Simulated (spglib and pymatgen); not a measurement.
The cell below is in an arbitrary setting: basis, origin, orientation and order of atoms are not standard.

```
CsEr2Cl7
1.0
  -13.55420     6.93177   -12.54666
  -13.55420     6.93177     0.00000
   13.55420     0.00000     0.00000
Cl Cs Er
28 4 8
Direct
  0.72950   0.06800   0.71211
  0.09052   0.18974   0.69487
  0.46549   0.57339   0.21593
  0.96265   0.33557   0.40431
  0.62319   0.65584   0.69965
  0.35453   0.68435   0.71593
  0.46265   0.81689   0.24761
  0.19683   0.60190   0.71935
  0.35737   0.44085   0.26629
  0.59052   0.18974   0.43981
  0.85737   0.44085   0.90431
  0.69683   0.08220   0.93257
  0.72950   0.55076   0.19487
  0.69683   0.60190   0.45227
  0.85737   0.92217   0.38563
  0.96549   0.57339   0.43599
  0.85453   0.68435   0.93599
  0.62319   0.17554   0.21935
  0.12319   0.65584   0.43257
  0.46265   0.33557   0.76629
  0.19683   0.08220   0.19965
  0.12319   0.17554   0.95227
  0.22950   0.55076   0.93981
  0.22950   0.06800   0.45705
  0.09052   0.70698   0.21211
  0.59052   0.70698   0.95705
  0.35737   0.92217   0.74761
  0.96265   0.81689   0.88563
  0.45933   0.07955   0.78710
  0.86069   0.17819   0.36482
  0.36069   0.17819   0.28710
  0.95933   0.07955   0.86482
  0.81200   0.72688   0.57654
  0.20470   0.83418   0.56758
  0.61532   0.42356   0.06758
  0.00802   0.53086   0.07654
  0.31200   0.72688   0.07538
  0.70470   0.83418   0.08434
  0.50802   0.53086   0.57538
  0.11532   0.42356   0.58434
```

**Question.** Determine the space group and list the independent atoms.

**Answer.** Orthorhombic, point group mmm, Pearson symbol oP40; the primitive cell holds 40 atoms. Sites, in one of the equivalent choices of origin:

Space group Pnma (No. 62); a = 13.5542 Å, b = 6.9318 Å, c = 12.5467 Å, α = 90.00°, β = 90.00°, γ = 90.00°

```tsv
atom	site	symmetry	x	y	z
Cs	4c	.m.	0.0389	0.2500	0.7993
Er	4c	.m.	0.2416	0.2500	0.4553
Er	4c	.m.	0.2494	0.2500	0.1520
Cl	8d	1	0.1810	0.0093	0.3026
Cl	8d	1	0.1275	0.0086	0.5695
Cl	8d	1	0.1335	0.0098	0.0368
Cl	4c	.m.	0.3900	0.2500	0.3055
```

The structure is the DFT-relaxed one (GGA, GGA+U or r2SCAN) of Materials Project entry mp-1213445. By spglib and pymatgen, symprec 0.01 Å.
